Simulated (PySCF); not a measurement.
Gas-phase reaction: trisilylamine = Si2N + SiH + 4 H2

Computed with PySCF and rigid-rotor harmonic-oscillator thermochemistry at 1 bar. † marks an energy on the PBE0/def2-TZVP geometry and frequencies; other levels use their own. 6-31G* has spherical d functions here. Open shells (unrestricted): Si2N (multiplicity 2, electronic degeneracy 4), SiH (multiplicity 2, electronic degeneracy 4); the rest are closed-shell singlets. Spin-orbit splitting is ignored; it lowers the true energy and changes the entropy of Si2N, SiH. B3LYP is the form with VWN-RPA correlation. The harmonic model lacks anharmonicity and excited electronic states, which grow with temperature; levels with a mode under 35 cm⁻¹ are left out. Internal rotation in trisilylamine is treated as a harmonic vibration of one conformer, which makes the entropy rough.

| level | ΔE electronic, kJ | ΔH°(298 K), kJ | ΔS°(298 K), J/K | ΔG°(1400 K), kJ |
|---|---|---|---|---|
| B3LYP/6-31G* | 809 | 754 | 608 | -116 |
| B3LYP/def2-TZVP† | 835 | 781 | 613 | -95 |
| BLYP/def2-TZVP† | 752 | 698 | 613 | -179 |
| PBE/def2-TZVP† | 843 | 789 | 613 | -88 |
| PBE0/def2-TZVP | 912 | 858 | 613 | -18 |
| r2SCAN/def2-TZVP† | 912 | 858 | 613 | -18 |
| LDA/def2-TZVP† | 1006 | 951 | 613 | 75 |
| ωB97X-V/def2-TZVP† | 970 | 916 | 613 | 40 |
ΔH° is lowest at BLYP/def2-TZVP† and highest at LDA/def2-TZVP†. No reference value is set beside these.
